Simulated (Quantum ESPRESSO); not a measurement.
Field gradients of Cs$_{2}$LiGaF$_{6}$ from a PBE PAW density (pw.x of a modified build of Quantum ESPRESSO, JTH datasets) with the all-electron reconstruction of Petrilli and co-workers. The input of pw.x:

```
&CONTROL
  calculation = 'scf'
  prefix = 'x'
  pseudo_dir = './pseudo'
  outdir = './out'
  tprnfor = .true.
/
&SYSTEM
  ibrav = 0
  nat = 10
  ntyp = 4
  ecutwfc = 45
  ecutrho = 180
  occupations = 'fixed'
  nbnd = 42
/
&ELECTRONS
  conv_thr = 1e-11
/
ATOMIC_SPECIES
Cs 132.905 Cs.GGA_PBE-JTH.UPF
Li 6.940 Li.GGA_PBE-JTH.UPF
Ga 69.723 Ga.GGA_PBE-JTH.UPF
F 18.998 F.GGA_PBE-JTH.UPF
CELL_PARAMETERS angstrom
    6.360880142710     0.000000000000     0.000000000000
   -3.180440071355     5.508683794015     0.000000000000
    0.000000000000     0.000000000000     5.179600000000
ATOMIC_POSITIONS crystal
Cs     0.666667000000     0.333333000000     0.724047395938
Cs     0.333333666667     0.666666333333     0.275952604062
Li     0.000000333333    -0.000000333333     0.500000000000
Ga     0.000000333333    -0.000000333333    -0.000000000000
F      0.276700333333     0.138349666667     0.229290000000
F      0.723300333333     0.861649666667     0.770710000000
F      0.861650333333     0.138349666667     0.229290000000
F      0.138350333333     0.861649666667     0.770710000000
F      0.861650333333     0.723299666667     0.229290000000
F      0.138350333333     0.276699666667     0.770710000000
K_POINTS automatic
4 4 5 0 0 0
```
The cell was made here from a computed Materials Project entry: Cs1 and its equivalents moved by 0.04 Å along (0.00, 0.00, -1.00), space group kept. The parent is Cs2LiGaF6 in P-3m1; whether this form has been observed was not checked. Stability against distortions was not tested.

Vzz is the sum of three terms, each taken along its main axis: the smooth valence density, the ions (nucleus and frozen core) with the augmentation charges of all other spheres, and the all-electron minus smooth density in the atom's own sphere. The split hangs on the datasets.  Cores are frozen. Against all-electron runs on small test molecules, this scheme's |Vzz| missed by −8 % on Ga, −6 to +4 % (−29 % in KF) on F. Cs had no test against all-electron runs. Spin–orbit coupling is left out, a limit on Cs.

```csv
site,smooth valence density,ions and other spheres,own sphere,Vzz (a.u.)
"Cs (atoms 1, 2)",0.065,-0.064,(withheld),(withheld)
Ga (atom 4),-0.164,0.164,(withheld),(withheld)
"F (atoms 5, 6, 7, 8, 9, 10)",-0.032,0.188,(withheld),(withheld)
```

Task: Fill in the missing entries.

Result: 
- Cs (atoms 1, 2), own sphere: 0.365
- Cs (atoms 1, 2), Vzz (a.u.): 0.366
- Ga (atom 4), own sphere: -0.222
- Ga (atom 4), Vzz (a.u.): -0.222
- F (atoms 5, 6, 7, 8, 9, 10), own sphere: 0.737
- F (atoms 5, 6, 7, 8, 9, 10), Vzz (a.u.): 0.892
